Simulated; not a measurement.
Starting geometry of a relaxation: Al(Me)2(OH2) (intended: bonds 2 Al–C, 1 Al–O, 6 C–H, 2 H–O), every atom displaced at random, sigma 0.10 A.

```xyz
12

Al     0.3212     0.7562     0.5989
C      1.7966    -0.0137    -0.9639
H      1.7334    -1.1675    -0.7539
H      2.6495     0.3839    -0.6231
H      1.5312     0.4097    -1.8892
C     -0.6960    -0.5313     1.6538
H     -1.1828    -1.3109     0.8455
H     -1.7657    -0.2577     1.9165
H     -0.2924    -1.1691     2.3758
O     -1.1588     0.9941    -0.8185
H     -0.9247     1.1514    -1.7810
H     -2.0114     0.7549    -0.5610
```
Charge 0, spin multiplicity 2.

Question: Where does a relaxation with PBE0/def2-TZVP, unrestricted take it?

Answer: After 21 energy evaluations the energy has fallen by 35.8 kcal/mol and the intended bonds are there. The end point (Cs): minimum.

Final geometry:
```xyz
12

Al     0.2908     0.7691     0.4909
C      1.6172     0.0747    -0.8164
H      1.2516    -0.8179    -1.3420
H      2.5390    -0.2198    -0.3038
H      1.9090     0.8152    -1.5686
C     -0.7197    -0.5625     1.5663
H     -1.0174    -1.4356     0.9699
H     -1.6197    -0.1467     2.0314
H     -0.0990    -0.9405     2.3856
O     -1.2198     1.0751    -0.9078
H     -0.9313     0.8432    -1.7985
H     -2.0006     0.5456    -0.7071
```

At the end point <S²> = 0.75. Bonds are judged by distance (1.2 times the sum of covalent radii, 1.32 for bridging hydrogen, 1.5 where pieces are held stiffly; atoms across a flat four-ring of two O, N, S or halogen bridges, and doubly bridged s-block atoms, are not joined).
